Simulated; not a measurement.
The gradient vanishes at this geometry of [Al(Me)2(OH2)]+ (point group C2v).

```xyz
12

Al     0.0810     0.1424     0.0044
C      1.9529    -0.3075    -0.0798
H      2.2601    -0.9410     0.7673
H      2.5669     0.6047    -0.0507
H      2.2026    -0.8455    -1.0079
C     -1.2659     1.5161     0.1174
H     -1.9446     1.4962    -0.7498
H     -0.7962     2.5102     0.1474
H     -1.8803     1.4124     1.0256
O     -0.8727    -1.5351    -0.0475
H     -0.4589    -2.4190    -0.1053
H     -1.8449    -1.6337    -0.0209
```
Charge +1, spin multiplicity 1.

Question: Minimum or saddle, according to PBE/def2-TZVP, restricted?

Answer: Minimum. Vibrational wavenumbers (cm⁻¹): 54, 59, 154, 156, 166, 313, 331, 439, 552, 559, 595, 667, 704, 721, 779, 1198, 1200, 1380, 1386, 1389, 1393, 1596, 2968, 2970, 3045, 3045, 3057, 3058, 3622, 3706.
